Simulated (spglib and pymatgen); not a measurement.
The cell below is in an arbitrary setting: basis, origin, orientation and order of atoms are not standard.

```
CELL_PARAMETERS angstrom
    -10.97558    -4.53218    15.06995
     -9.07768   -12.07977    11.08734
     -3.18100    -8.44952    14.49707
ATOMIC_POSITIONS crystal
  As 0.85108 0.78808 0.90067
  As 0.38408 0.95794 0.41215
  As 0.85108 0.28808 0.11501
  As 0.85108 0.72444 0.17865
  As 0.38408 0.02158 0.13417
  As 0.38408 0.52158 0.34851
  As 0.38408 0.45794 0.19781
  As 0.85108 0.22444 0.96431
  Mn 0.11758 0.47598 0.80344
  Mn 0.11758 0.27004 0.50938
  Mn 0.11758 0.97598 0.30344
  Mn 0.11758 0.77004 0.00938
  S  0.05658 0.32443 0.66227
  S  0.89262 0.12838 0.89074
  S  0.34254 0.40342 0.16578
  S  0.61758 0.52833 0.88154
  S  0.89262 0.34260 0.14704
  S  0.61758 0.02833 0.12064
  S  0.05658 0.82443 0.86971
  S  0.17858 0.42159 0.65055
  S  0.34254 0.90342 0.63630
  S  0.05658 0.98259 0.21155
  S  0.17858 0.26343 0.30871
  S  0.89262 0.84260 0.67652
  S  0.61758 0.21769 0.43128
  S  0.61758 0.71769 0.19218
  S  0.05658 0.48259 0.00411
  S  0.34254 0.11764 0.95156
  S  0.89262 0.62838 0.36126
  S  0.17858 0.76343 0.10127
  S  0.34254 0.61764 0.42208
  S  0.17858 0.92159 0.44311
  Tl 0.31870 0.02245 0.80585
  Tl 0.91646 0.22357 0.50697
  Tl 0.61758 0.46106 0.74927
  Tl 0.31870 0.52245 0.80585
  Tl 0.61758 0.78496 0.92537
  Tl 0.61758 0.96106 0.38745
  Tl 0.91646 0.72357 0.50697
  Tl 0.61758 0.28496 0.56355
```

Q: Reduce this cell to its standard setting and name the space group.

A: Orthorhombic, point group mmm, Pearson symbol oS80; the primitive cell holds 40 atoms. Sites, in one of the equivalent choices of origin:

Space group Cmce (No. 64); a = 15.6889 Å, b = 7.7185 Å, c = 17.0786 Å, α = 90.00°, β = 90.00°, γ = 90.00°

```
atom  site  symmetry       x       y       z
----  ----  --------  ------  ------  ------
Mn      8e       .2.  0.2500  0.1470  0.2500
Tl      8d       2..  0.3506  0.0000  0.0000
Tl      8f       m..  0.0000  0.0880  0.3191
As     16g         1  0.3832  0.4682  0.1072
S      16g         1  0.2195  0.1709  0.1037
S      16g         1  0.1375  0.3929  0.2647
S       8f       m..  0.0000  0.1553  0.1196
```

The structure is the DFT-relaxed one (GGA, GGA+U or r2SCAN) of Materials Project entry mp-557979. (spglib and pymatgen; tolerance 0.01 Å.)
